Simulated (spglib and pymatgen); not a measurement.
# K2LiTmCl6 structure problem

The cell below is in an arbitrary setting: basis, origin, orientation and order of atoms are not standard.

```yaml
crystal:
  lattice:
    - [6.55936, 2.53287, 7.55504]
    - [2.78047, 6.25127, 2.53975]
    - [-0.67308, 1.68766, 7.06813]
  atoms:
    - { symbol: Cl, position: [0.02028, 0.02684, 0.61279] }
    - { symbol: Cl, position: [0.02028, 0.52892, 0.61279] }
    - { symbol: Cl, position: [0.52236, 0.02684, 0.11071] }
    - { symbol: Cl, position: [0.52236, 0.02684, 0.61279] }
    - { symbol: Cl, position: [0.02028, 0.02684, 0.11487] }
    - { symbol: Cl, position: [0.52236, 0.52476, 0.61279] }
    - { symbol: K, position: [0.52132, 0.52684, 0.11279] }
    - { symbol: K, position: [0.02132, 0.52684, 0.11279] }
    - { symbol: Li, position: [0.77132, 0.02684, 0.61279] }
    - { symbol: Tm, position: [0.27132, 0.02684, 0.61279] }
```

**Question.** Reduce this cell to its standard setting and name the space group.

**Answer.** Cubic, point group m-3m, Pearson symbol cF40; the primitive cell holds 10 atoms. Sites, in one of the equivalent choices of origin:

Space group Fm-3m (No. 225); a = b = c = 10.321 Å, α = β = γ = 90.00°

```tsv
atom	site	symmetry	x	y	z
K	8c	-43m	0.2500	0.2500	0.2500
Li	4b	m-3m	0.5000	0.5000	0.5000
Tm	4a	m-3m	0.0000	0.0000	0.0000
Cl	24e	4m.m	0.0000	0.0000	0.2510
```

Coordinates from mp-1111657 of the Materials Project (computed, not measured). Worked out with spglib and pymatgen to 0.01 Å.
